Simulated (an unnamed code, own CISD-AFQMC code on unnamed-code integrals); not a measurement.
HSi, SMILES `[SiH+]` (excited triplet) (charge 1, multiplicity 3). This triplet is an excited state, 2.27 eV above the relaxed singlet at the level composite: frozen-core CCSD(T) with HF/cc-pV5Z and the correlation energy extrapolated as X^-3 from cc-pVQZ and cc-pV5Z, plus full CI minus CCSD(T) in cc-pVDZ // B3LYP-D3(BJ)/def2-TZVP (unnamed code).

Cartesian coordinates (Å):
SMILES: [SiH+]
```xyz
2

Si     0.7790     0.0000     0.0000
H     -0.7790     0.0000     0.0000
```
Charge +1, spin multiplicity 3.

Frozen-core correlation energies in cc-pVTZ at a geometry from B3LYP-D3(BJ)/def2-TZVP, on an HF energy of -289.10638 Ha (<S^2> = 2.02). Wave-function levels are from the unnamed code, the walk from an own CISD-AFQMC code on the unnamed code integrals (time step 0.005/Ha, trial state from CCSD amplitudes, largest double 0.09).

| level | correlation energy (mHa) |
|---|---|
| MP2 | -49.2 |
| CCSD | -66.8 |
| CCSD(T) | -68.6 |
| CCSDT(Q) | -69.3 |

Q: What correlation energy does phaseless AFQMC give, and where does it lie among these levels?

A: -69.1 ± 0.0 mHa (one standard error). AFQMC minus each level: MP2 -19.9 mHa, CCSD -2.3 mHa, CCSD(T) -0.5 mHa, CCSDT(Q) +0.2 mHa.
